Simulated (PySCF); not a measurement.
Gas-phase reaction: 4 (CH₃)₃Si = 2 Si(CH₃)₄ + C₄H₈ (cis-2-butene) + 2 SiH₂

Method: PySCF energies plus ideal-gas RRHO corrections (1 bar). † marks an energy on the PBE0/def2-TZVP geometry and frequencies; other levels use their own. MP2 freezes the core. Open shells (unrestricted): (CH₃)₃Si (multiplicity 2); the rest are closed-shell singlets. (CH₃)₃Si: computed as isolated molecules; such fragments, hydroxides, amides, oligomers or adducts are transient or little studied in the gas. MP2 isn't extrapolated to the basis-set limit.

ωB97X-V/def2-TZVP† gives ΔH°(298 K) = 8 kJ.

Q: What do PBE/def2-SVP, BLYP/def2-TZVP†, MP2/def2-TZVPP† give?

A: PBE/def2-SVP: 41 kJ; BLYP/def2-TZVP†: -6 kJ; MP2/def2-TZVPP†: 34 kJ. For scale, ΔH°(298 K) is 8 kJ at this level, -30 kJ at ωB97M-V/def2-TZVP†, and runs from -264 to 108 kJ over the 18 levels computed.
